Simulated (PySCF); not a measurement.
Gas-phase reaction: 2 C3H4 (allene) → C4H6 (butadiene) + C2H2 (acetylene)

Method: PySCF energies plus ideal-gas RRHO corrections (1 bar). The comparison is the NASA 1993 polynomial table, which mixes measured and estimated data. † marks an energy on the PBE0/def2-TZVP geometry and frequencies; other levels use their own. MP2 and CCSD(T) freeze the core. All species are closed-shell singlets. B3LYP is the form with VWN-RPA correlation. MP2 isn't extrapolated to the basis-set limit. CCSD(T) isn't extrapolated to the basis-set limit.

```csv
level,"ΔH°(298 K), kJ"
table,-43.6
B3LYP/def2-TZVP†,-10.0
BLYP/def2-TZVP†,-3.2
CCSD(T)/def2-SVP†,-39.4
M06-2X/def2-TZVP†,…
MP2/def2-TZVPP†,-51.2
PBE/def2-SVP,…
PBE0/def2-TZVP,…
ωB97X-V/def2-TZVP†,…
```

Task: Complete the blanks.

Result: 
- M06-2X/def2-TZVP†, ΔH°(298 K), kJ: -20.8
- PBE/def2-SVP, ΔH°(298 K), kJ: 0.7
- PBE0/def2-TZVP, ΔH°(298 K), kJ: -8.6
- ωB97X-V/def2-TZVP†, ΔH°(298 K), kJ: -20.6
